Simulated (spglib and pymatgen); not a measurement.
# Mo2Se3S: one structure

A powder of Mo2Se3S is trigonal.

Simulated powder pattern, Cu Kα, λ = 1.54184 Å (kinematic, ideal powder, no thermal factors, no anomalous dispersion; the 18 strongest lines at most, above 1 %, up to 2θ = 90°):

```tsv
2θ (°)	I/Imax (%)
2.47	100
4.95	30
7.42	4.6
12.39	9.8
14.88	1.5
31.45	4.0
33.92	1.3
37.49	9.6
40.54	1.3
45.91	5.2
47.89	1.6
56.00	2.9
57.60	1.0
69.35	1.5
75.23	1.2
81.45	1.6
```

Q: What lattice and cell parameters give these lines?

A: Centring P, a = 3.284 Å, b = 3.284 Å, c = 35.732 Å, α = 90.00°, β = 90.00°, γ = 120.00°. Lines: 2.47° (0001), 4.95° (0002), 7.42° (0003), 12.39° (0005), 14.88° (0006), 31.45° (1 0 -1 0), 33.92° (1 0 -1 5)+(0 1 -1 5), 37.49° (0 1 -1 8)+(1 0 -1 8), 40.54° (0 1 -1 10)+(1 0 -1 10), 45.91° (1 0 -1 13)+(0 1 -1 13), 47.89° (0 1 -1 14)+(1 0 -1 14), 56.00° (1 1 -2 0), 57.60° (1 1 -2 5), 69.35° (2 0 -2 8)+(0 2 -2 8), 75.23° (0 2 -2 13)+(2 0 -2 13), 81.45° (1 1 -2 21). The structure behind the pattern has space group P3m1 (No. 156); the lines alone need not fix it.

The structure is the DFT-relaxed one (GGA, GGA+U or r2SCAN) of Materials Project entry mp-1026980. Analysis: spglib and pymatgen, 0.01 Å.
